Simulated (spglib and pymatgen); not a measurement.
**Cs2TbCuCl6 in Fm-3m**

```cif
data_Cl24Cs8Cu4Tb4
_chemical_formula_sum 'Cs8 Tb4 Cu4 Cl24'
_space_group_name_H-M_alt 'Fm-3m'
_space_group_IT_number 225
_space_group_name_Hall '-F 4 2 3'
_cell_length_a 10.55855
_cell_length_b 10.55855
_cell_length_c 10.55855
_cell_angle_alpha 90.000
_cell_angle_beta 90.000
_cell_angle_gamma 90.000
loop_
_atom_site_label
_atom_site_type_symbol
_atom_site_symmetry_multiplicity
_atom_site_Wyckoff_symbol
_atom_site_fract_x
_atom_site_fract_y
_atom_site_fract_z
_atom_site_occupancy
Cs1 Cs 8 c 0.25000 0.25000 0.25000 1
Tb1 Tb 4 a 0.00000 0.00000 0.00000 1
Cu1 Cu 4 b 0.50000 0.50000 0.50000 1
Cl1 Cl 24 e 0.00000 0.00000 0.25256 1
```

Task: Decompose the zone-centre vibrations into irreducible representations and say which are IR or Raman active.

Result: Point group m-3m, 10 atoms in the primitive cell, 30 modes. Γ = A1g + Eg + T1g + 2T2g + 5T1u + T2u. Acoustic: T1u. IR active: 4T1u. Raman active: A1g + Eg + 2T2g. Silent: T1g + T2u. (Labels as in phonopy's character tables, standard setting.)

The structure is the DFT-relaxed one (GGA, GGA+U or r2SCAN) of Materials Project entry mp-1113207. (spglib and pymatgen; tolerance 0.01 Å.)
